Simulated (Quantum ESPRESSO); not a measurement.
```xyz
6
Lattice="3.9029 0.0000 0.0000 -1.9515 3.3800 0.0000 0.0000 0.0000 6.8535" Properties=species:S:1:pos:R:3 pbc="T T T"
Ca     1.9515     1.1267     1.2731
Ca     0.0000     2.2534     5.5804
H      1.9515     1.1267     5.8288
H      0.0000     2.2534     1.0247
H      0.0000     0.0000     0.0000
Br     0.0000     0.0000     3.4268
```
The cell comes from the Materials Project (a computed structure). It is Ca2H3Br in P-3m1; whether this form has been observed was not checked. Stability against distortions was not tested.

A lattice sum over point charges, one formal value an element (Ca +2, H -1, Br -1), with no Sternheimer factor, costs far less than a self-consistent run. Taken along the main axis of each site's self-consistent tensor, it gives:

```json
[
 {"site": "Ca (atoms 1, 2)", "V along that axis, point charges (a.u.)": "0.011"},
 {"site": "Br (atom 6)", "V along that axis, point charges (a.u.)": "0.008"}
]
```

**Question.** How do the values of a PBE PAW density (pw.x of a modified build of Quantum ESPRESSO, JTH datasets) with the all-electron reconstruction of Petrilli and co-workers compare?

**Answer.** 
```json
[
 {"site": "Ca", "Vzz, PAW (a.u.)": "0.176", "PAW over point charges": "16"},
 {"site": "Br", "Vzz, PAW (a.u.)": "0.585", "PAW over point charges": "72"}
]
```
  Cores are frozen. Against all-electron runs on small test molecules, this scheme's |Vzz| missed by −5 % on Br. Ca had no test against all-electron runs.
